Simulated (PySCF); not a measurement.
**Computed properties of GeH₈N₂Si, SMILES [NH]([SiH2]N)[GeH3]**

GeH8N2Si, SMILES N[SiH2][NH][GeH3]. Geometry optimised at B3LYP-D3(BJ)/def2-SVP. This is a generated structure with no PubChem entry under its InChIKey; it may be hypothetical. The values are those of a single conformer. All values are computed for the isolated molecule unless a solvent is named; none is compared with measurement here.

**Structure.** All 30 harmonic modes at B3LYP-D3(BJ)/def2-SVP (PySCF) are real, so it is a minimum. With heavy atoms numbered as in [SiH2:1]([NH2:2])[NH:3][GeH3:4], the shortest bond between them is Si1–N2 at 1.730 Å and the longest N3–Ge4 at 1.846 Å.

**Vibrations.** The strongest infrared lines (harmonic, unscaled, degenerate partners summed) lie at 845 cm⁻¹ (245 km/mol, H 71 %, N 17 %, Si 11 %), 2181 cm⁻¹ (231 km/mol, H 96 %), 968 cm⁻¹ (227 km/mol, H 76 %, Si 17 %). The softest mode is at 49 cm⁻¹ and the zero-point energy is 51.8 kcal/mol.

**Electronic structure.** CAM-B3LYP/def2-TZVP (PySCF) places the frontier levels at -8.50 and 1.39 eV, a gap of 9.89 eV, and gives a dipole moment of 1.14 D and a mean polarisability of 70.6 bohr³.

**Excitations.** TDDFT-B3LYP/def2-SVPD (PySCF) has S1 at 5.88 eV (211 nm, f = 0.013, weak); the most intense of the 10 singlets computed lies at 7.32 eV (f = 0.06). T1 (TDA) is at 5.58 eV. No vertical singlet excitation falls in the visible range (under 3.1 eV).

**NMR.** GIAO shifts at PBE0/pcSseg-1 (PySCF) (non-relativistic, atoms alike by connectivity averaged): ¹H from -0.1 to 5.1 ppm against TMS; ²⁹Si at -32.9 ppm against TMS.
